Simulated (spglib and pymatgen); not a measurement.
```yaml
crystal:
  lattice:
    - [8.16497, -2.00238, 0.00000]
    - [8.16497, 2.00238, 0.00000]
    - [-2.99645, 0.00000, 9.27797]
  atoms:
    - { symbol: Gd, position: [0.84490, 0.84490, 0.29850] }
    - { symbol: Gd, position: [0.15510, 0.15510, 0.70150] }
    - { symbol: Gd, position: [0.00000, 0.00000, 0.00000] }
    - { symbol: As, position: [0.63620, 0.63620, 0.45450] }
    - { symbol: As, position: [0.36380, 0.36380, 0.54550] }
    - { symbol: As, position: [0.46040, 0.46040, 0.21340] }
    - { symbol: As, position: [0.53960, 0.53960, 0.78660] }
    - { symbol: As, position: [0.19910, 0.19910, 0.13210] }
    - { symbol: As, position: [0.80090, 0.80090, 0.86790] }
    - { symbol: Pd, position: [0.31970, 0.31970, 0.03280] }
    - { symbol: Pd, position: [0.68030, 0.68030, 0.96720] }
    - { symbol: Pd, position: [0.04300, 0.04300, 0.33110] }
    - { symbol: Pd, position: [0.95700, 0.95700, 0.66890] }
    - { symbol: Pd, position: [0.77860, 0.77860, 0.60910] }
    - { symbol: Pd, position: [0.22140, 0.22140, 0.39090] }
    - { symbol: Pd, position: [0.62170, 0.62170, 0.19820] }
    - { symbol: Pd, position: [0.37830, 0.37830, 0.80180] }
    - { symbol: Pd, position: [0.50000, 0.50000, 0.50000] }
```

Task: Compute the reciprocal basis b1, b2, b3 (a_i·b_j = 2π δ_ij).

Result: rows in 1/Å:
```
 0.3848  -1.5689   0.1243
 0.3848   1.5689   0.1243
 0.0000   0.0000   0.6772
```

Zone volume 0.8176 Å⁻³.

Task: Reduce the Γ-centred 12×12×6 Monkhorst–Pack mesh by symmetry and time reversal: how many points are left?

Result: 242 of 864.

Coordinates from mp-662714 of the Materials Project (computed, not measured). Analysis: spglib and pymatgen, 0.01 Å.
